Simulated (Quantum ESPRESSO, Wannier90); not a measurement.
# Wannier functions of Fe₃Ge (Cu3Au type)

```xyz
4
Lattice="3.6605 0.0000 0.0000 0.0000 3.6605 0.0000 0.0000 0.0000 3.6605" Properties=species:S:1:pos:R:3 pbc="T T T"
Fe     0.0000     1.8302     1.8302
Fe     1.8302     0.0000     1.8302
Fe     1.8302     1.8302     0.0000
Ge     0.0000     0.0000     0.0000
```
Starting moments (μB, in the order of the record's atoms Fe Fe Fe Ge): 4.0 4.0 4.0 0.0.

Structure: Materials Project mp-20344, symmetrised, not relaxed again. Not found in the COD (Crystallography Open Database) copy used, which has the formula in other groups; not checked further. Method: PBEsol plane waves in Quantum ESPRESSO 7.5 (PseudoDojo norm-conserving files, 72 Ry, spinors with spin-orbit coupling, ferromagnetic start along z), Bloch states on a 4×4×4 mesh through Γ, Wannier90 4.0.1. Density: 12×12×12 mesh, cold smearing 0.01 Ry. Only the ferromagnetic state was computed; other magnetic orders were not tried.

A tight-binding model is made by disentanglement and projection with no localisation steps (num_iter = 0), so the 62 orbitals stay atom-like: hydrogen-like Fe: s;p;d; Ge: s;p, axes along x, y, z; frozen window up to 3.00 eV relative to the Fermi level. It follows pw.x to 15 meV rms for states up to 1.0 eV relative to the Fermi level. Matrix elements depend on this choice of orbitals and windows.

The 45 largest hoppings ⟨m,0|H|n,R⟩ between different sites (one of each Hermitian pair; signs follow the real orbitals' lobes; the list may end inside a set of equal values):

| m | n | R | distance of the centres (Å) | t (eV) | Im t (eV) |
|---|---|---|---|---|---|
| Fe3 px↑ | Fe1 pz↑ | 0 0 0 | 2.59 | -2.016 | 0.000 |
| Fe3 py↑ | Fe2 pz↑ | 0 0 0 | 2.59 | -2.016 | 0.000 |
| Fe1 pz↑ | Fe3 px↑ | 0 0 1 | 2.59 | 2.016 | 0.000 |
| Fe2 pz↑ | Fe3 py↑ | 0 0 1 | 2.59 | 2.016 | 0.000 |
| Fe3 py↑ | Fe2 pz↑ | 0 1 -1 | 2.59 | -2.016 | 0.000 |
| Fe3 py↑ | Fe2 pz↑ | 0 1 0 | 2.59 | 2.016 | 0.000 |
| Fe3 px↑ | Fe1 pz↑ | 1 0 -1 | 2.59 | -2.016 | 0.000 |
| Fe3 px↑ | Fe1 pz↑ | 1 0 0 | 2.59 | 2.016 | 0.000 |
| Fe2 px↑ | Fe1 py↑ | 0 0 0 | 2.59 | -2.015 | 0.001 |
| Fe1 py↑ | Fe2 px↑ | 0 1 0 | 2.59 | 2.015 | -0.001 |
| Fe2 px↑ | Fe1 py↑ | 1 -1 0 | 2.59 | -2.015 | 0.001 |
| Fe2 px↑ | Fe1 py↑ | 1 0 0 | 2.59 | 2.015 | 0.001 |
| Fe2 px↓ | Fe1 py↓ | 0 0 0 | 2.59 | -1.986 | -0.002 |
| Fe1 py↓ | Fe2 px↓ | 0 1 0 | 2.59 | 1.986 | 0.002 |
| Fe2 px↓ | Fe1 py↓ | 1 -1 0 | 2.59 | -1.986 | -0.002 |
| Fe2 px↓ | Fe1 py↓ | 1 0 0 | 2.59 | 1.986 | -0.002 |
| Fe3 px↓ | Fe1 pz↓ | 0 0 0 | 2.59 | -1.985 | 0.000 |
| Fe3 py↓ | Fe2 pz↓ | 0 0 0 | 2.59 | -1.985 | 0.000 |
| Fe1 pz↓ | Fe3 px↓ | 0 0 1 | 2.59 | 1.985 | 0.000 |
| Fe2 pz↓ | Fe3 py↓ | 0 0 1 | 2.59 | 1.985 | 0.000 |
| Fe3 py↓ | Fe2 pz↓ | 0 1 -1 | 2.59 | -1.985 | 0.000 |
| Fe3 py↓ | Fe2 pz↓ | 0 1 0 | 2.59 | 1.985 | 0.000 |
| Fe3 px↓ | Fe1 pz↓ | 1 0 -1 | 2.59 | -1.985 | 0.000 |
| Fe3 px↓ | Fe1 pz↓ | 1 0 0 | 2.59 | 1.985 | 0.000 |
| Fe2 py↓ | Fe1 px↓ | 0 0 0 | 2.59 | -1.923 | 0.015 |
| Fe1 px↓ | Fe2 py↓ | 0 1 0 | 2.59 | 1.923 | -0.015 |
| Fe2 py↓ | Fe1 px↓ | 1 -1 0 | 2.59 | -1.923 | 0.015 |
| Fe2 py↓ | Fe1 px↓ | 1 0 0 | 2.59 | 1.923 | 0.015 |
| Fe3 pz↓ | Fe1 px↓ | 0 0 0 | 2.59 | -1.922 | 0.000 |
| Fe3 pz↓ | Fe2 py↓ | 0 0 0 | 2.59 | -1.922 | 0.000 |
| Fe1 px↓ | Fe3 pz↓ | 0 0 1 | 2.59 | 1.922 | 0.000 |
| Fe2 py↓ | Fe3 pz↓ | 0 0 1 | 2.59 | 1.922 | 0.000 |
| Fe3 pz↓ | Fe2 py↓ | 0 1 -1 | 2.59 | -1.922 | 0.000 |
| Fe3 pz↓ | Fe2 py↓ | 0 1 0 | 2.59 | 1.922 | 0.000 |
| Fe3 pz↓ | Fe1 px↓ | 1 0 -1 | 2.59 | -1.922 | 0.000 |
| Fe3 pz↓ | Fe1 px↓ | 1 0 0 | 2.59 | 1.922 | 0.000 |
| Fe2 py↑ | Fe1 px↑ | 0 0 0 | 2.59 | -1.904 | -0.004 |
| Fe1 px↑ | Fe2 py↑ | 0 1 0 | 2.59 | 1.904 | 0.004 |
| Fe2 py↑ | Fe1 px↑ | 1 -1 0 | 2.59 | -1.904 | -0.004 |
| Fe2 py↑ | Fe1 px↑ | 1 0 0 | 2.59 | 1.904 | -0.004 |
| Fe3 pz↑ | Fe1 px↑ | 0 0 0 | 2.59 | -1.904 | 0.000 |
| Fe3 pz↑ | Fe2 py↑ | 0 0 0 | 2.59 | -1.904 | 0.000 |
| Fe1 px↑ | Fe3 pz↑ | 0 0 1 | 2.59 | 1.904 | 0.000 |
| Fe2 py↑ | Fe3 pz↑ | 0 0 1 | 2.59 | 1.904 | 0.000 |
| Fe3 pz↑ | Fe2 py↑ | 0 1 -1 | 2.59 | -1.904 | 0.000 |
